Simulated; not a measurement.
## PbS2 monolayer (2H): phonons and vibrational spectra

How does PbS2 monolayer (2H) vibrate, and is this structure a minimum?

Main program and level: unnamed code; DFT LDA, scalar-relativistic, plane waves, PAW.

### 1. The starting structure

The cell holds 3 atoms: 1 Pb and 2 S. Cell: a = 3.820 Å, b = 3.820 Å, c = 20.000 Å, α = 90.0°, β = 90.0°, γ = 120.0°. Vacuum lies along c.

### 2. Coarse relaxation

The start is far from rest, so a relaxation with loose tolerances brings it close first.

The program solves this slab on a cell height of its own, 30.0 Å, in place of the one typed.

input.yaml

```yaml
crystal:
  lattice:
    - [3.82, 0.0, 0.0]
    - [-1.91, 3.30822, 0.0]
    - [0.0, 0.0, 20.0]
  atoms:
    - { symbol: Pb, position: [0.333333, 0.666667, 0.5] }
    - { symbol: S, position: [0.666667, 0.333333, 0.5775] }
    - { symbol: S, position: [0.666667, 0.333333, 0.4225] }
  periodic: [true, true, false]
kpoints:
  mp_grid: { grid: [6, 6, 1] }
hamiltonian:
  xc: lda
scf:
  occupations: { method: gaussian, width: 0.1 }
output:
  forces: true
  stress: true
  eigenvalues: true
relax:
  adjacent_minimum: "off"
  f_tol: 0.05
  max_steps: 80
  cell: { stress_2d_tol: 0.02 }
```

The run is started by

```bash
dft run input.yaml --threads 8 --pin off --max-ram 14336MiB --backend cpu --events-out ev --progress --plain --runs-dir out
```

Numbers of over 12 decimals in the logs are rounded to 6 here.

Output:

```text
[...]
F+E_penalty+E_count = -13340.50511858 eV   max|allowed force component| = 1.772e-3 eV/Å   (the final SCF, on the basis selected at the relaxed cell)
  cell:  # Å, volume = 348.4437 Å³
    - [3.662186, 0.0, 0.0]
    - [-1.831093, 3.171546, 0.0]
    - [0.0, 0.0, 30.0]
  atoms:
    - { symbol: Pb, position: [0.333333, 0.666667, 0.333333] }
    - { symbol: S, position: [0.666667, 0.333333, 0.388700] }
    - { symbol: S, position: [0.666667, 0.333333, 0.277967] }
[key lines of the parts left out:]
SCF converged after 7 iterations
Free energy (F): -13340.505119 eV
Fermi energy:    -6.589664 eV
P = ½ c Tr σ = 0.0147 N/m
```

Run time: 5.6 s. Hardware: 8 threads of Arm Neoverse V2, shared host; peak memory 0.66 GiB; 37 s of CPU time.

Step by step:

```tsv
step	energy less that of the first step (eV)	largest force component (eV/Å)	volume (Å³)
1	0.0000	0.9038	379.12
2	-0.0397	0.8568	366.84
3	-0.1520	0.2436	359.96
4	-0.1744	0.1041	349.11
5	-0.1755	0.0018	348.44
6*	-0.1750	0.0018	348.44
```

Relaxation steps marked * repeat the geometry before them on a plane-wave basis chosen anew for their cell, so energy and pressure can jump there.

Forces are held to the 12 operations that the run works with; a distortion that breaks them can't arise in this run.

```tsv
cell as run	before	after	change
a (Å)	3.820	3.662	-4.1 %
b (Å)	3.820	3.662	-4.1 %
```

The atoms that moved most (Å, along periodic axes as changes of fractional coordinates times the final cell, across vacuum about the mean position):

```tsv
atom	dx	dy	dz	length
S2	0.000	0.000	0.111	0.111
S3	0.000	0.000	-0.111	0.111
```

The relaxed structure:

```xyz
3
Lattice="3.6622 0.0000 0.0000 -1.8311 3.1715 0.0000 0.0000 0.0000 30.0000" Properties=species:S:1:pos:R:3
Pb    0.0000    2.1144   10.0000
S     1.8311    1.0572   11.6610
S     1.8311    1.0572    8.3390
```

This step gave:

| Quantity | Value |
| --- | --- |
| gap on the k-mesh | 0.05247 eV |
| direct gap on mesh | 0.3377 eV |
| area per atom | 3.872 Å² |

The relaxation ends with a largest force component of 0.0018 eV/Å.

### 3. Bringing the structure to rest

The cell and atoms are relaxed, since residual forces and stress would shift the frequencies.

input.yaml

```yaml
crystal:
  lattice:
    - [3.6621856674, 0.0, 0.0]
    - [-1.8310928337, 3.1715458214, 0.0]
    - [0.0, 0.0, 30.0]
  atoms:
    - { symbol: Pb, position: [0.3333333333, 0.6666666667, 0.3333333333] }
    - { symbol: S, position: [0.6666666667, 0.3333333333, 0.3886995633] }
    - { symbol: S, position: [0.6666666667, 0.3333333333, 0.2779671034] }
  periodic: [true, true, false]
kpoints:
  mp_grid: { grid: [12, 12, 1] }
hamiltonian:
  xc: lda
scf:
  occupations: { method: gaussian, width: 0.01 }
output:
  forces: true
  stress: true
  eigenvalues: true
relax:
  adjacent_minimum: "off"
  f_tol: 0.005
  max_steps: 80
  cell: { stress_2d_tol: 0.02 }
```

Output:

```text
[...]
Crystal: 3 atoms, lattice volume = 348.444 Å³
Basis set: ecut = 420 eV, 6749 PW (Γ)
Bands: 17, of which v1, the nominal top of the filled ones, is band 13 counted from 1 (12 counted from 0)
Symmetry: 12 space group operations
[...]
k-points: 19 of 144 (time reversal used)
[...]
° read free of the cell's end (the report's vacuum.weakly_bound_levels)
--- Relaxed structure (3 steps of the walk, 2 accepted, 1 SCFs on fresh bases) ---
[...]
cell:  # Å, volume = 349.0072 Å³
    - [3.665146, 1.6432929091211789e-19, 0]
    - [-1.832573, 3.174110, 0]
    - [0, 0, 30.0]
  atoms:
    - { symbol: Pb, position: [0.333333, 0.666667, 0.333333] }
    - { symbol: S, position: [0.666667, 0.333333, 0.388482] }
    - { symbol: S, position: [0.666667, 0.333333, 0.278184] }
[key lines of the parts left out:]
SCF converged after 6 iterations
Free energy (F): -13340.517312 eV
Fermi energy:    -6.576442 eV
P = ½ c Tr σ = 0.0111 N/m
```

Elapsed: 8.4 s, on 8 threads; peak memory 0.74 GiB.

Relaxation path:

```tsv
step	energy less that of the first step (eV)	largest force component (eV/Å)	volume (Å³)
1	0.0000	0.0781	348.44
2	0.0059	0.2814	350.68
3	-0.0005	0.0015	349.01
4*	-0.0005	0.0015	349.01
```

Relaxation steps marked * repeat the geometry before them on a plane-wave basis chosen anew for their cell, so energy and pressure can jump there. Relaxation step 2 was tried and not accepted.

Forces are held to the 12 operations that the run works with; a distortion that breaks them can't arise in this run.

```tsv
cell as run	before	after	change
a (Å)	3.662	3.665	+0.1 %
b (Å)	3.662	3.665	+0.1 %
```

The relaxed structure:

```cif
data_structure
_symmetry_space_group_name_H-M 'P 1'
_symmetry_Int_Tables_number 1
_cell_length_a 3.6651
_cell_length_b 3.6651
_cell_length_c 30.0000
_cell_angle_alpha 90.000
_cell_angle_beta 90.000
_cell_angle_gamma 120.000
_cell_volume 349.01
loop_
_atom_site_label
_atom_site_type_symbol
_atom_site_fract_x
_atom_site_fract_y
_atom_site_fract_z
_atom_site_occupancy
Pb1 Pb 0.33333 0.66667 0.33333 1
S2 S 0.66667 0.33333 0.38848 1
S3 S 0.66667 0.33333 0.27818 1
```

This step gave:

- gap on the k-mesh: 0.06971 eV
- direct gap on mesh: 0.3293 eV
- area per atom: 3.878 Å²

### 4. Relaxing to small forces for the phonons

Phonons need a cell at rest on their own settings, so the relaxation is repeated with tight tolerances on forces and stress, using the mesh and the filling of the phonon run that follows.

input.yaml, the sections that differ from step 3:

```yaml
crystal:
  lattice:
    - [3.6651459608, 0.0, 0.0]
    - [-1.8325729804, 3.1741095106, 0.0]
    - [0.0, 0.0, 30.0]
  atoms:
    - { symbol: Pb, position: [0.3333333333, 0.6666666667, 0.3333333333] }
    - { symbol: S, position: [0.6666666667, 0.3333333333, 0.3884822575] }
    - { symbol: S, position: [0.6666666667, 0.3333333333, 0.2781844092] }
  periodic: [true, true, false]
relax:
  adjacent_minimum: "off"
  f_tol: 0.001
  max_steps: 60
  cell: { stress_2d_tol: 0.002 }
# kpoints, hamiltonian, scf, output: as in step 3
```

Output:

```text
[...]
Crystal: 3 atoms, lattice volume = 349.007 Å³
Basis set: ecut = 420 eV, 6785 PW (Γ)
Bands: 17, of which v1, the nominal top of the filled ones, is band 13 counted from 1 (12 counted from 0)
Symmetry: 12 space group operations
[...]
k-points: 19 of 144 (time reversal used)
[...]
° read free of the cell's end (the report's vacuum.weakly_bound_levels)
--- Relaxed structure (4 steps of the walk, 3 accepted, 1 SCFs on fresh bases) ---
[...]
cell:  # Å, volume = 349.0810 Å³
    - [3.665533, 0.0, 0.0]
    - [-1.832767, 3.174445, 0.0]
    - [0.0, 0.0, 30.0]
  atoms:
    - { symbol: Pb, position: [0.333333, 0.666667, 0.333333] }
    - { symbol: S, position: [0.666667, 0.333333, 0.388476] }
    - { symbol: S, position: [0.666667, 0.333333, 0.278191] }
[key lines of the parts left out:]
SCF converged after 8 iterations
Free energy (F): -13340.517313 eV
Fermi energy:    -6.577056 eV
P = ½ c Tr σ = 0.0016 N/m
```

It took 10 s on 8 threads; peak memory 0.75 GiB; 74 s of CPU time.

Little changed from the start: no atom moved by 0.005 Å and no cell edge by 0.1 %.

Numbers from this step:

```yaml
gap_on_the_k_mesh: 0.07054 eV
direct_gap_on_mesh: 0.3287 eV
area_per_atom: 3.879 Å²
```

The largest force component left is 0.21 meV/Å, within the tolerances set.

### 5. Linear response at the zone centre

The zone centre comes first: it holds the modes that light can see, as far as symmetry allows. No field response is asked.

input.yaml, the sections that differ from step 4:

```yaml
crystal:
  lattice:
    - [3.6655333949, 0.0, 0.0]
    - [-1.8327666974, 3.1744450384, 0.0]
    - [0.0, 0.0, 30.0]
  atoms:
    - { symbol: Pb, position: [0.3333333333, 0.6666666667, 0.3333333333] }
    - { symbol: S, position: [0.6666666667, 0.3333333333, 0.388475928] }
    - { symbol: S, position: [0.6666666667, 0.3333333333, 0.2781907386] }
  periodic: [true, true, false]
output:
  eigenvalues: true
phonons:
  method: dfpt
# kpoints, hamiltonian, scf: as in step 4
# relax: removed
```

Output:

```text
[...]
Crystal: 3 atoms, lattice volume = 349.081 Å³
Basis set: ecut = 420 eV, 6785 PW (Γ), exchange–correlation on 50×50×432 points (8 copies of the dense FFT grid, shifted against one another)
Bands: 17, of which v1, the nominal top of the filled ones, is band 13 counted from 1 (12 counted from 0)
Symmetry: 12 space group operations
k-points: 43 of 144 (irreducible under 2 space group operations, time reversal used)
[...]
SCF iter   1: F=—  HF=-13340.519095 eV  |F-HF|=—  |Δ(HF+E_count)|=         —  Δρ=2.38e-3  dr2=1.41e-2  ethr=1.77e-3  ⟨swp⟩=16.7  Hψ=8000  notcnv=0
[...]
SCF iter   9: F=-13340.517308 eV  HF=-13340.517308 eV  |F-HF|=3.09e-11  |Δ(HF+E_count)|=  3.64e-12  Δρ=4.49e-8  dr2=7.65e-12  ethr=1.00e-12  ⟨swp⟩=12.7  Hψ=6152  notcnv=0
SCF 1 converged in 9 iterations: F = -13340.517308 eV  dr2 = 7.65e-12
[...]
DFPT response loops at Γ: preconditioner auto → none (the input reference at scf.mixing.eps_inf says where Resta's filter doesn't serve); β = 0.50; Broyden in place of MSR1
SCF converged after 9 iterations
Free energy (F): -13340.517308 eV
[...]
Internal energy: -13340.517308 eV  (E = F + TS)
E sigma→0 (E₀):  -13340.517308 eV
Fermi energy:    -6.577061 eV
[...]
--- Band table (eV; the first three rows and the last of 43) ---
  k-point 0: bands = [... 9 lower, -7.2059, -7.2059, -6.6121, -6.6121, -6.2203, -2.2492, -1.3067, -1.3067]
  k-point 1: bands = [... 9 lower, -7.8343, -7.3325, -6.9475, -6.6455, -5.7714, -1.8921 (-1.8921°), -1.7592, -1.1823]
  k-point 2: bands = [... 9 lower, -8.1484, -7.6494, -7.4762, -6.7341, -5.4153, -2.4590, -1.2290, -0.9286]
  k-point 42: bands = [... 9 lower, -9.8896, -9.6421, -7.9737, -6.8816, -5.6774, -3.2523, -0.7475, -0.2638]
  ° read free of the cell's end (the report's vacuum.weakly_bound_levels)
--- Phonons (Γ-DFPT): 4 representative perturbations + reference, on 43 of 144 k-points (Σ response iterations 21) ---
  k mesh reduced under 2 symmetry operations, with k and −k counted as one. Each operation leaves every solved perturbation unchanged. A smaller set is not used because it would not reduce the number of displacements times k-points to solve
  ASR residual: 4.496e-5 → 0.000e0 eV/Å²; symmetrization residual: 4.216e-5 eV/Å²
  ASR residual per site (eV/Å²): 4.50e-5 1.70e-5 1.70e-5
  Γ frequencies (cm⁻¹): -141.82 -141.82 0.00 0.00 0.00 167.67 167.67 279.66 327.33
  non-analytic LO–TO correction: not included (Born effective charges unavailable; polar crystals: no LO–TO splitting at Γ)
```

Run time: 26 s. Hardware: 8 threads; peak memory 1.4 GiB.

In the SCF lines HF is the Harris–Foulkes energy and dr2 the Hartree energy of the density residual, in eV; the loop may stop once dr2 is under the threshold and the program's other checks hold. Hψ counts applications of the Hamiltonian.

This step gave:

* sum-rule residual before enforcement: 4.50e-5 eV/Å²
* point group: -6m2
* highest optical mode at the zone centre (no LO-TO term): 327.3 cm⁻¹
* lowest optical zone-centre mode: -141.8 cm⁻¹

Without the LO-TO term. Patterns of degenerate modes are one choice out of their space. Modes at Γ, with each element's share of the kinetic energy (negative means imaginary):

```tsv
mode	frequency (cm⁻¹)	symmetry	Pb %	S %
1	-141.8	E''	0	100
2	-141.8	E''	0	100
3	0.0	acoustic	76	24
4	0.0	acoustic	76	24
5	0.0	acoustic	76	24
6	167.7	E'	24	76
7	167.7	E'	24	76
8	279.7	A2''	24	76
9	327.3	A1'	0	100
```

Displacements in mode 1 (-141.8 cm⁻¹), the largest set to 1:
```
Pb1  0.00  0.00  0.00
S2   0.22  1.00  0.00
S3  -0.22 -1.00  0.00
```

Displacements in mode 6 (167.7 cm⁻¹), the largest set to 1:
```
Pb1  0.00 -0.31  0.00
S2   0.00  1.00  0.00
S3   0.00  1.00  0.00
```

Before it was imposed, the acoustic sum rule was missed by 4.5e-5 eV/Å². Small misses are needed for a sound result but don't prove that mesh and cutoff are converged. The lowest optical mode is imaginary, 141.8i cm⁻¹, so the energy falls along it.

(Part 1 of 2 ends here.)

[Logs are printed without paths, hosts, clocks, repeated set-up lines and the standing remarks that a program may print on its own settings, such as how far it seeks lower states.]

[Hosts, paths, dates, database ids (printed as entryN), source tags and the programs' standing remarks are cut or masked in the printed files.]
